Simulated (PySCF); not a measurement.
Gas-phase reaction: 3 BHF₂ + HOCl → 2 BH₂F + BOCl + 4 F

Method: PySCF energies plus ideal-gas RRHO corrections (1 bar). † marks an energy on the PBE0/def2-TZVP geometry and frequencies. CCSD(T) freezes the core. Open shells (unrestricted): F (multiplicity 2, electronic degeneracy 6); the rest are closed-shell singlets. Spin-orbit splitting is ignored; it lowers the true energy and changes the entropy of F. B3LYP is the form with VWN-RPA correlation. BH₂F: computed as isolated molecules; such fragments, hydroxides, amides, oligomers or adducts are transient or little studied in the gas. CCSD(T) isn't extrapolated to the basis-set limit; its ΔH°(298 K) is 1481.6 kJ in def2-SVP and 1568.5 kJ in def2-TZVPP. The harmonic model lacks anharmonicity and excited electronic states, which grow with temperature; levels with a mode under 35 cm⁻¹ are left out.

ΔH° and ΔS° at 298 K: B3LYP/def2-TZVP† 1576 kJ, 354 J/K; BLYP/def2-TZVP† 1608 kJ, 354 J/K; CCSD(T)/def2-SVP† 1482 kJ, 354 J/K; CCSD(T)/def2-TZVPP† 1568 kJ, 354 J/K.

### Question
With the heat capacities included, give log10 K (1 bar) at 600, 1000, 1200, 2000, 2500 K from B3LYP/def2-TZVP†, BLYP/def2-TZVP†, CCSD(T)/def2-SVP†, CCSD(T)/def2-TZVPP†.

### Answer
```json
[
 {"T (K)": "600", "B3LYP/def2-TZVP†": "-118.4", "BLYP/def2-TZVP†": "-121.2", "CCSD(T)/def2-SVP†": "-110.2", "CCSD(T)/def2-TZVPP†": "-117.7"},
 {"T (K)": "1000", "B3LYP/def2-TZVP†": "-63.1", "BLYP/def2-TZVP†": "-64.8", "CCSD(T)/def2-SVP†": "-58.2", "CCSD(T)/def2-TZVPP†": "-62.7"},
 {"T (K)": "1200", "B3LYP/def2-TZVP†": "-49.3", "BLYP/def2-TZVP†": "-50.7", "CCSD(T)/def2-SVP†": "-45.2", "CCSD(T)/def2-TZVPP†": "-49.0"},
 {"T (K)": "2000", "B3LYP/def2-TZVP†": "-21.5", "BLYP/def2-TZVP†": "-22.3", "CCSD(T)/def2-SVP†": "-19.0", "CCSD(T)/def2-TZVPP†": "-21.3"},
 {"T (K)": "2500", "B3LYP/def2-TZVP†": "-13.1", "BLYP/def2-TZVP†": "-13.8", "CCSD(T)/def2-SVP†": "-11.2", "CCSD(T)/def2-TZVPP†": "-13.0"}
]
```
